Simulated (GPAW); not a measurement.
GPAW 25.7.0, DFT, PBE, plane waves, PAW datasets of gpaw-data 1.0.1: Rb3AlF6 (from the phase in space group 225, mp-1113633) (F6AlRb3), 10 atoms. Basis and mesh were picked for this test and aren't claimed converged.

```
Item                                                                   Value
-------------------------------------------  -------------------------------
cell                                         6.25, 6.25, 6.25 Å; 60, 60, 60°
task                                                                     scf
mode.name                                                                 pw
mode.ecut                                                             500 eV
xc                                                                       PBE
k mesh                                                                 4×4×4
kpts.gamma                                                              true
occupations.name                                                 fermi-dirac
occupations.width                                                   0.001 eV
convergence.density (electrons an electron)                            1e-05
maxiter                                                                  150
parallel.kpt                                                               2
parallel.band                                                              1
parallel.domain                                                            1
parallel.sl_auto                                                       false
parallel.augment_grids                                                  true
eigensolver.name                                               dav (default)
eigensolver.niter                                                2 (default)
mixer.method                                              separate (default)
convergence.eigenstates (eV² an electron)                    4e-08 (default)
convergence.energy (eV an electron)                         0.0005 (default)
k-points after symmetry                                                    8
bands                                                                     43
electrons                                                                 72
plane waves                                                             4477
coarse grid                                                         35*35*35
symmetry operations                                                       48
```

One run each.

All on 2 ranks. Base settings, kept where nothing else is said: mixer.beta = 0.05 (default), mixer.nmaxold = 5 (default), mixer.weight = 50 (default), mixer.backend = pulay (default). The settings tried:
- mixer.beta = 0.2, mixer.nmaxold = 8, mixer.weight = 10
- mixer.beta = 0.2
- mixer.beta = 0.1, mixer.nmaxold = 3, mixer.weight = 1
- mixer.beta = 0.4, mixer.nmaxold = 8, mixer.backend = broyden
- mixer.beta = 0.1, mixer.nmaxold = 10
- mixer.backend = fft
- mixer.beta = 0.6, mixer.nmaxold = 8, mixer.weight = 1
- mixer.beta = 0.3, mixer.nmaxold = 3, mixer.weight = 1
- mixer.beta = 0.2, mixer.backend = broyden
- mixer.beta = 0.02, mixer.weight = 100
- mixer.beta = 0.2, mixer.backend = fft
- mixer.backend = broyden
- mixer.beta = 0.1, mixer.nmaxold = 1
- mixer.beta = 0.1
- the base settings

Task: Which settings need the fewest SCF iterations, which the most, and do any fail to converge?

Result: Fewest SCF iterations, with those close behind: mixer.beta = 0.6, mixer.nmaxold = 8, mixer.weight = 1 (11); mixer.beta = 0.2 (13); mixer.beta = 0.4, mixer.nmaxold = 8, mixer.backend = broyden (13); mixer.beta = 0.3, mixer.nmaxold = 3, mixer.weight = 1 (14); mixer.beta = 0.2, mixer.nmaxold = 8, mixer.weight = 10 (14). Most among those that reach the base run's result: mixer.beta = 0.1, mixer.nmaxold = 1 (86). All converged.

| setting | SCF iterations | end |
|---|---|---|
| mixer.beta = 0.6, mixer.nmaxold = 8, mixer.weight = 1 | 11 | converged |
| mixer.beta = 0.2 | 13 | converged |
| mixer.beta = 0.4, mixer.nmaxold = 8, mixer.backend = broyden | 13 | converged |
| mixer.beta = 0.3, mixer.nmaxold = 3, mixer.weight = 1 | 14 | converged |
| mixer.beta = 0.2, mixer.nmaxold = 8, mixer.weight = 10 | 14 | converged |
| mixer.beta = 0.2, mixer.backend = fft | 15 | converged |
| mixer.beta = 0.2, mixer.backend = broyden | 17 | converged |
| mixer.beta = 0.1, mixer.nmaxold = 10 | 17 | converged |
| mixer.beta = 0.1 | 18 | converged |
| mixer.backend = fft | 23 | converged |
| mixer.beta = 0.1, mixer.nmaxold = 3, mixer.weight = 1 | 23 | converged |
| the base settings | 25 | converged |
| mixer.beta = 0.02, mixer.weight = 100 | 39 | converged |
| mixer.backend = broyden | 42 | converged |
| mixer.beta = 0.1, mixer.nmaxold = 1 | 86 | converged |
